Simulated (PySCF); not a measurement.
Gas-phase reaction: SiOF2 + 3 SiH4 + 3 H2O = 4 H3SiOH + 2 HF

Energies from PySCF, thermal terms from the rigid-rotor harmonic-oscillator model, ideal gas at 1 bar. † marks an energy on the PBE0/def2-TZVP geometry and frequencies; other levels use their own. MP2 freezes the core. All species are closed-shell singlets. SiOF2, H3SiOH: computed as isolated molecules; such fragments, hydroxides, amides, oligomers or adducts are transient or little studied in the gas. MP2 isn't extrapolated to the basis-set limit.

PBE0/def2-TZVP gives ΔH°(298 K) = -150 kJ.

Question: What do HF/def2-TZVP†, MP2/def2-SVP†, MP2/def2-TZVPP† give?

Answer: HF/def2-TZVP†: -178 kJ; MP2/def2-SVP†: -141 kJ; MP2/def2-TZVPP†: -152 kJ. For scale, ΔH°(298 K) is -150 kJ at this level, -151 kJ at ωB97M-V/def2-TZVP†, and runs from -178 to -79 kJ over the 20 levels computed († marks an energy on the PBE0/def2-TZVP geometry).
